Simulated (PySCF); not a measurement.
Gas-phase reaction: InH₃ + C₃H₄ (propyne) ⇌ InCH₃ + C₂H₄

Energies from PySCF (xtb for GFN2), thermal terms from the rigid-rotor harmonic-oscillator model, ideal gas at 1 bar. † marks an energy on the PBE0/def2-TZVP geometry and frequencies; other levels use their own. MP2 and CCSD(T) freeze the core. All species are closed-shell singlets. B3LYP is the form with VWN-RPA correlation. In: scalar-relativistic def2 core potential, no spin-orbit coupling. InH₃, InCH₃: computed as isolated molecules; such fragments, hydroxides, amides, oligomers or adducts are transient or little studied in the gas. MP2 isn't extrapolated to the basis-set limit; its ΔH°(298 K) is -151.5 kJ in def2-SVP and -176.3 kJ in def2-TZVPP. CCSD(T) isn't extrapolated to the basis-set limit; its ΔH°(298 K) is -167.4 kJ in def2-SVP and -173.7 kJ in def2-TZVPP. The harmonic model lacks anharmonicity and excited electronic states, which grow with temperature; levels with a mode under 35 cm⁻¹ are left out.

| level | ΔE electronic, kJ | ΔH°(298 K), kJ | ΔS°(298 K), J/K | ΔG°(1600 K), kJ |
|---|---|---|---|---|
| B3LYP/def2-TZVP† | -214 | -184 | 2 | -171 |
| BLYP/def2-TZVP† | -217 | -187 | 2 | -173 |
| CCSD(T)/def2-TZVPP† | -204 | -174 | 2 | -160 |
| GFN2-xTB | -177 | -144 | 3 | -129 |
| M06-2X/def2-TZVP† | -209 | -179 | 2 | -165 |
| MP2/def2-SVP† | -182 | -152 | 2 | -138 |
| PBE0/def2-QZVP† | -211 | -181 | 2 | -167 |
| PBE0/def2-SVP† | -211 | -181 | 2 | -167 |
| r2SCAN/def2-TZVP† | -201 | -171 | 2 | -158 |
| ωB97X-V/def2-TZVP† | -191 | -161 | 2 | -148 |
ΔH° is lowest at BLYP/def2-TZVP† and highest at GFN2-xTB. No reference value is set beside these.
